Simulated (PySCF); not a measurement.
Gas-phase reaction: BH2Cl + 2 Cl → BCl3 + 2 H

Energies from PySCF (xtb for GFN2), thermal terms from the rigid-rotor harmonic-oscillator model, ideal gas at 1 bar. † marks an energy on the PBE0/def2-TZVP geometry and frequencies; other levels use their own. 6-31G* has spherical d functions here. Open shells (unrestricted): Cl (multiplicity 2), H (multiplicity 2); the rest are closed-shell singlets. GFN2 has no spin-polarisation term. Spin-orbit splitting is ignored; it lowers the true energy and changes the entropy of Cl. B3LYP is the form with VWN-RPA correlation. BH2Cl: computed as isolated molecules; such fragments, hydroxides, amides, oligomers or adducts are transient or little studied in the gas.

B3LYP/6-31G* gives ΔH°(298 K) = -89 kJ.

Question: What do HF/6-31G*, GFN2-xTB, ωB97X-V/def2-TZVP† give?

Answer: HF/6-31G*: -42 kJ; GFN2-xTB: 63 kJ; ωB97X-V/def2-TZVP†: -140 kJ. For scale, ΔH°(298 K) is -89 kJ at this level, -149 kJ at ωB97M-V/def2-TZVP†, and runs from -237 to 63 kJ over the 20 levels computed († marks an energy on the PBE0/def2-TZVP geometry).
